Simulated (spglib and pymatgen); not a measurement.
Simulated powder pattern, Fe Kα, λ = 1.93735 Å (kinematic, ideal powder, no thermal factors, no anomalous dispersion; the 14 strongest lines at most, above 1 %, up to 2θ = 90°):

| 2θ (°) | I/Imax (%) |
|---|---|
| 29.93 | 4.4 |
| 37.24 | 100 |
| 39.72 | 85 |
| 55.58 | 47 |
| 65.38 | 2.0 |
| 65.45 | 21 |
| 70.46 | 36 |
| 72.10 | 17 |
| 79.36 | 15 |
| 85.61 | 16 |

**Question.** Which structure gives this pattern?
A) EuCO3, Pnma (No. 62), a = 5.9435 Å, b = 5.1097 Å, c = 8.4149 Å, α = β = γ = 90.00°
B) NaTaO3, Cmcm (No. 63), a = 7.7255 Å, b = 7.8077 Å, c = 7.8203 Å, α = β = γ = 90.00°
C) Eu5Ta4O15, P-3m1 (No. 164), a = b = 5.7021 Å, c = 11.5369 Å, α = β = 90.00°, γ = 120.00°
D) Nd3TaO7, Cmcm (No. 63), a = 10.9669 Å, b = 7.5005 Å, c = 7.6752 Å, α = β = γ = 90.00°

**Answer.** C, Eu5Ta4O15, P-3m1 (No. 164), a = b = 5.7021 Å, c = 11.5369 Å, α = β = 90.00°, γ = 120.00°

Other candidates: EuCO3, DFT-relaxed, Materials Project mp-554518; Nd3TaO7, DFT-relaxed, Materials Project mp-1192039; NaTaO3, DFT-relaxed, Materials Project mp-4699.

Coordinates from mp-1192440 of the Materials Project (computed, not measured). (spglib and pymatgen; tolerance 0.01 Å.)
